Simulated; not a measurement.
## The 2H-TaOS monolayer under a gate: cost of one run

Plane-wave DFT, PBE-D3(BJ), built-in PAW. The cell holds 3 atoms.

Input file input.yaml:

```yaml
crystal:
  lattice:
    - [3.1341060775, 0.0, 0.0]
    - [-1.5670530388, 2.7142154813, 0.0]
    - [0.0, 0.0, 35.8397668029]
  atoms:
    - { symbol: S, position: [0.3333333333, 0.6666666667, 0.4617775582], spin: 0.02 }
    - { symbol: Ta, position: [0.0, 0.0, 0.5082444335], spin: 0.18 }
    - { symbol: O, position: [0.3333333333, 0.6666666667, 0.5382224418], spin: 0.06 }
  periodic: [true, true, false]
  symmetry: { detect: true }
magnetization:
  spin_polarized: true
total_charge: 0.02552
kpoints:
  mp_grid: { grid: [54, 54, 1] }
hamiltonian:
  xc: pbe
  dispersion: d3bj
scf:
  occupations: { method: fermi_dirac, width: 0.02585 }
  convergence: { dr2_threshold: 1.0e-10 }
output:
  forces: true
  eigenvalues: true
  write_potential: true
  write_density: true
  volumetric_format: npy
external_charges:
  - { charge: 0, barrier: 10, axis: 3, height: 23.79, sigma: 0.25 }
  - { charge: -0.02552, axis: 3, height: 25.29, sigma: 0.5 }
```

Launch:

```sh
> dft run input.yaml --threads 4 --pin off --max-ram 12288MiB --backend cpu --events-out ev --progress --plain --runs-dir out
```

The cutoff in use is 420 eV. For reference, a run of the same kind (3 atoms, 1,460 k-points, 17 bands, 5,903 plane waves and two spins; 14 SCF cycles) took 12 min and 7.7 GiB on the same hardware.

**Question.** How long does this run take on 4 threads of Arm Neoverse V1, shared host, and how much memory does it need?

A cutoff of 420 eV is a sphere of radius 10.5 Å⁻¹, so a cell of 305 Å³ holds about V·G³/6π² = 5,958 plane waves. Symmetry cuts the 54×54×1 mesh from 2916 to 271 points. The run has 271 k-points, 17 bands, 5,903 plane waves and two spins. Taking the work of a cycle as k-points × spins × bands × plane waves, that is 0.19 times the reference, or 2.2 min at the reference's 14 cycles. The run needed 13 SCF cycles, which makes it about 2.1 min. One copy of the wavefunctions takes 0.81 GiB at 16 bytes a coefficient, against 4.4 GiB in the reference; grids, projectors and work arrays come on top. Measured: about 2.3 min, with a peak of 2.5 GiB. The estimate holds within 25 %.

[Logs are printed without paths, hosts, clocks, repeated set-up lines and the standing remarks that a program may print on its own settings, such as how far it seeks lower states.]

[Hosts, paths, dates, database ids (printed as entryN), source tags and the programs' standing remarks are cut or masked in the printed files.]

[Maps of the electrostatic potential energy from the program leave out the sawtooth potential of an applied field or a dipole correction, so their vacuum need not be flat; planar profiles and work functions include it.]
